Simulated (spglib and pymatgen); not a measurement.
Simulated powder pattern, Cu Kα1, λ = 1.54056 Å (kinematic, ideal powder, no thermal factors, no anomalous dispersion; the 14 strongest lines at most, above 1 %, up to 2θ = 90°):

```
2θ (°)  I/Imax (%)
------  ----------
17.87           11
21.87           37
31.03          100
31.22           98
44.60           62
55.09           21
55.44           41
55.56           20
64.69           20
65.12           19
73.58           18
73.88           18
82.37          9.6
89.91           10
```

Task: To which candidate does the pattern belong?
A) Sr2ZnWO6, Fm-3m (No. 225), a = b = c = 8.0710 Å, α = β = γ = 90.00°
B) Sr2ZnMoO6, Fm-3m (No. 225), a = b = c = 8.0465 Å, α = β = γ = 90.00°
C) Sr3Ta2ZnO9, P-3m1 (No. 164), a = b = 5.7253 Å, c = 7.0741 Å, α = β = 90.00°, γ = 120.00°
D) Sr2YTaO6, I4/m (No. 87), a = b = 5.7894 Å, c = 8.3972 Å, α = β = γ = 90.00°

Result: C, Sr3Ta2ZnO9, P-3m1 (No. 164), a = b = 5.7253 Å, c = 7.0741 Å, α = β = 90.00°, γ = 120.00°

Other candidates: Sr2YTaO6, DFT-relaxed, Materials Project mp-1080719; Sr2ZnMoO6, DFT-relaxed, Materials Project mp-18829; Sr2ZnWO6, DFT-relaxed, Materials Project mp-19282.

Coordinates from mp-1103389 of the Materials Project (computed, not measured). Analysis: spglib and pymatgen, 0.01 Å.
